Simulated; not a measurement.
Band structure of CdIn (P1, 2 atoms in the cell).

```yaml
crystal:
  lattice:
    - [3.14011, 0.00000, 0.00000]
    - [-1.57005, 2.71942, 0.00000]
    - [0.00000, 0.00000, 5.77185]
  atoms:
    - { symbol: Cd, position: [0.01603, 0.01812, 0.49114] }
    - { symbol: In, position: [0.65064, 0.31521, 0.00886] }
```

Method of the run: PBEsol, PAW files made with PBE (plane waves).

Settings: kpoints.mp_grid.grid = 8 8 4; hamiltonian.xc = pbesol; hamiltonian.pseudopotentials = {kind: paw} (an earlier, softer set of the program's PAW files); scf.occupations.method = fermi_dirac; scf.occupations.width = 0.05 eV; kpoints.band_path.npoints = 8.

The starting cell comes from a database of computed structures (which also holds hypothetical and non-ambient phases and stackings), without a prior relaxation at this level. Its atoms were displaced at random from the sites of space group no. 187.

Levels in eV from the Fermi level, bands 14 to 20:
```json
[
 {"point": "Γ", "14": "-8.48", "15": "-8.48", "16": "-4.16", "17": "-3.38", "18": "9.13", "19": "10.97", "20": "11.16"},
 {"point": "M", "14": "-8.17", "15": "-3.79", "16": "-3.26", "17": "0.75", "18": "1.34", "19": "1.90", "20": "3.56"},
 {"point": "K", "14": "-8.63", "15": "-2.35", "16": "-1.47", "17": "-1.04", "18": "2.94", "19": "3.03", "20": "3.03"},
 {"point": "A", "14": "-8.48", "15": "-8.48", "16": "-7.04", "17": "2.23", "18": "2.76", "19": "11.34", "20": "11.36"},
 {"point": "L", "14": "-8.17", "15": "-3.15", "16": "-2.76", "17": "-1.71", "18": "-0.69", "19": "6.02", "20": "6.63"},
 {"point": "H", "14": "-8.59", "15": "-1.76", "16": "-0.96", "17": "-0.37", "18": "0.31", "19": "0.55", "20": "1.34"}
]
```

Bands cross the Fermi level along this path, so the cell is metallic at this level.

Keys are those of the program.
